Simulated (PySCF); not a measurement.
Gas-phase reaction: 2 InF + I₂ = 2 InI + 2 F

Computed with PySCF and rigid-rotor harmonic-oscillator thermochemistry at 1 bar. † marks an energy on the PBE0/def2-TZVP geometry and frequencies; other levels use their own. MP2 freezes the core. Open shells (unrestricted): F (multiplicity 2, electronic degeneracy 6); the rest are closed-shell singlets. Spin-orbit splitting is ignored; it lowers the true energy and changes the entropy of F. I, In: scalar-relativistic def2 core potential, no spin-orbit coupling. MP2 isn't extrapolated to the basis-set limit; its ΔH°(298 K) is 504.4 kJ in def2-SVP and 568.1 kJ in def2-TZVPP. The harmonic model lacks anharmonicity and excited electronic states, which grow with temperature; levels with a mode under 35 cm⁻¹ are left out.

ΔH° and ΔS° at 298 K: HF/def2-TZVP† 256 kJ, 123 J/K; M06-2X/def2-TZVP† 540 kJ, 123 J/K; MP2/def2-TZVPP† 568 kJ, 123 J/K; PBE/def2-SVP 572 kJ, 123 J/K.

Task: With the heat capacities included, give log10 K (1 bar) at 500, 800, 1000, 1400, 2500 K from HF/def2-TZVP†, M06-2X/def2-TZVP†, MP2/def2-TZVPP†, PBE/def2-SVP.

Result: 
```json
[
 {"T (K)": "500", "HF/def2-TZVP†": "-20.2", "M06-2X/def2-TZVP†": "-49.9", "MP2/def2-TZVPP†": "-52.8", "PBE/def2-SVP": "-53.2"},
 {"T (K)": "800", "HF/def2-TZVP†": "-10.1", "M06-2X/def2-TZVP†": "-28.7", "MP2/def2-TZVPP†": "-30.5", "PBE/def2-SVP": "-30.7"},
 {"T (K)": "1000", "HF/def2-TZVP†": "-6.7", "M06-2X/def2-TZVP†": "-21.6", "MP2/def2-TZVPP†": "-23.0", "PBE/def2-SVP": "-23.2"},
 {"T (K)": "1400", "HF/def2-TZVP†": "-2.8", "M06-2X/def2-TZVP†": "-13.4", "MP2/def2-TZVPP†": "-14.5", "PBE/def2-SVP": "-14.6"},
 {"T (K)": "2500", "HF/def2-TZVP†": "1.5", "M06-2X/def2-TZVP†": "-4.4", "MP2/def2-TZVPP†": "-5.0", "PBE/def2-SVP": "-5.1"}
]
```
